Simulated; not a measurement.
Planning a run of the program on SnH5CN2Cl3 (Amm2). The input:

```yaml
crystal:
  lattice:
    - [6.040487, 0.0, 0.0]
    - [0.0, 3.859191, 4.153885]
    - [0.0, -3.859191, 4.153885]
  atoms:
    - { symbol: Sn, position: [0.5, 0.372251, 0.372251] }
    - { symbol: H, position: [0.205496, 0.725508, 0.725508] }
    - { symbol: H, position: [0.794504, 0.725508, 0.725508] }
    - { symbol: H, position: [0.329683, 0.916176, 0.916176] }
    - { symbol: H, position: [0.670317, 0.916176, 0.916176] }
    - { symbol: H, position: [0.0, 0.053322, 0.053322] }
    - { symbol: C, position: [0.0, 0.921717, 0.921717] }
    - { symbol: "N", position: [0.191086, 0.847581, 0.847581] }
    - { symbol: "N", position: [0.808914, 0.847581, 0.847581] }
    - { symbol: Cl, position: [0.5, 0.855812, 0.351215] }
    - { symbol: Cl, position: [0.5, 0.351215, 0.855812] }
    - { symbol: Cl, position: [0.0, 0.393951, 0.393951] }
kpoints:
  mp_grid: { grid: [2, 4, 4] }
hamiltonian:
  xc: pbe
  pseudopotentials: { kind: paw, paw: { folder: soft_1 } }
scf:
  occupations: { method: fixed }
gw:
  n_empty_bands: 314
  ecut_chi: 150
  qp_bands: [v1, c1]
  qp_kpoints: []
  bse:
    transition_bands: [v14, c8]
    qp_source: scissors
    spin: singlet
    broadening: 0.15
    e_max: 11
    de: 0.1
    n_excitons: 12
    scissors: 1.068
```

```sh
dft run input.yaml --threads 2 --pin off --max-ram 92160MiB --backend cuda --events-out ev --progress --plain --runs-dir out --devices 1 --max-vram 13GiB
```

**Question.** How long will it take on 1 × NVIDIA H100 80GB HBM3 (shared by 6 runs) with 2 threads of AMD EPYC 7R13 (Zen 3), shared host, and how much memory?

It took 30 s; on shared hardware allow 15 s to 60 s. Peak host memory was 2.1 GiB. The sizes that set the cost: 3785 plane waves a state, 14 irreducible k points, 341 bands summed, 819 plane waves in the screening, 3584 rows in the electron-hole matrix and 9 SCF cycles.

The kernel grows as the square of the matrix size, and full diagonalisation as its cube.

[Paths, hosts, dates, memory and timing lines, banners, echoed tables and standing remarks are left out of the program output.]

[Logs are printed without paths, hosts, clocks, repeated set-up lines and the standing remarks that a program may print on its own settings, such as how far it seeks lower states.]

[Runs of the session that timed out or met a known fault of the program may be left out.]

[Cells called generated may have been cut or substituted from an entry of the Crystallography Open Database or the Materials Project.]

[Hosts, paths, dates, database ids (printed as entryN), source tags and the programs' standing remarks are cut or masked in the printed files.]
